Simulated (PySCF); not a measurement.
Excitations are Tamm–Dancoff values on a coarser integration grid. The basis has no diffuse functions, so Rydberg states are missing or too high.

## H4FInN2, SMILES `[F][In]([NH2])[NH2]` (charge 0, multiplicity 1)

The numbers are results of PBE0-D3(BJ)/def2-TZVP in PySCF, not measurements.

```json
{
  "HOMO": "-7.42 eV",
  "dipole_moment": "3.90 D",
  "HOMO–LUMO gap": "6.06 eV",
  "LUMO": "-1.36 eV",
  "S1 excitation (TDA)": "4.88 eV",
  "S1 oscillator strength": "0.061",
  "brightest of the four lowest singlets (TDA)": "5.42 eV",
  "T1 excitation (TDA)": "4.00 eV",
  "S1–T1 gap (TDA)": "0.88 eV",
  "total_energy": "-401.8080 Ha",
  "cost": "around 100 core-seconds (rough)"
}
```

```xyz
8

N      1.7426    -0.5531     0.7358
In     0.0605     0.3695     0.1485
N     -1.8866    -0.1100     0.0871
F      0.3365     2.2971    -0.0862
H      2.5836    -0.0574     0.4721
H      1.8402    -1.5242     0.4749
H     -2.1135    -1.0429    -0.2273
H     -2.4468     0.5548    -0.4293
```
Charge 0, spin multiplicity 1.
